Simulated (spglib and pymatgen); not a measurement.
```cif
data_O28P8Pd8
_chemical_formula_sum 'P8 Pd8 O28'
_space_group_name_H-M_alt 'C2/c'
_space_group_IT_number 15
_space_group_name_Hall '-C 2yc'
_cell_length_a 13.18397
_cell_length_b 5.28417
_cell_length_c 8.02864
_cell_angle_alpha 90.000
_cell_angle_beta 97.644
_cell_angle_gamma 90.000
loop_
_atom_site_label
_atom_site_type_symbol
_atom_site_symmetry_multiplicity
_atom_site_Wyckoff_symbol
_atom_site_fract_x
_atom_site_fract_y
_atom_site_fract_z
_atom_site_occupancy
P1 P 8 f 0.10933 0.37736 0.26768 1
Pd1 Pd 4 c 0.25000 0.25000 0.00000 1
Pd2 Pd 4 a 0.00000 0.00000 0.00000 1
O1 O 4 e 0.00000 0.51489 0.25000 1
O2 O 8 f 0.31003 0.07846 0.21249 1
O3 O 8 f 0.11266 0.18877 0.40907 1
O4 O 8 f 0.11147 0.25285 0.09120 1
```

Problem. Which lines does a powder of this crystal give with neutron radiation (λ = 1.5401 Å)?

Solution. Simulated powder pattern, neutron, λ = 1.5401 Å (kinematic, ideal powder, no thermal factors, coherent scattering alone; the 30 strongest lines at most, above 1 %, up to 2θ = 90°):

```csv
2θ (°),d (Å),I/Imax (%),hkl
21.75,4.082,100,(111)
26.49,3.361,21,(310)
28.15,3.167,99,(-1 1 2)
29.59,3.016,56,(112)
29.87,2.988,20,(311)
38.71,2.323,79,(-5 1 1)
38.97,2.309,19,(221)
39.38,2.285,28,(113)
40.96,2.201,33,(022)
41.41,2.178,26,(511)+(600)
44.03,2.054,44,(420)
48.47,1.876,28,(-1 1 4)
54.55,1.680,48,(620)
56.26,1.633,24,(800)
57.27,1.607,23,(404)
57.97,1.589,24,(024)
59.07,1.562,28,(423)
60.10,1.538,23,(-3 3 2)
62.22,1.490,18,(-6 2 3)
64.33,1.446,22,(133)
69.58,1.350,21,(911)
70.19,1.339,24,(532)
71.27,1.322,46,(-5 3 3)
72.22,1.307,28,(10 0 0)
72.87,1.297,24,(-1 1 6)
73.30,1.290,31,(-4 0 6)
74.61,1.271,18,(912)
75.79,1.254,20,(042)
76.70,1.241,23,(533)
78.30,1.220,21,(-6 2 5)
```

Coordinates from mp-554320 of the Materials Project (computed, not measured). (spglib and pymatgen; tolerance 0.01 Å.)
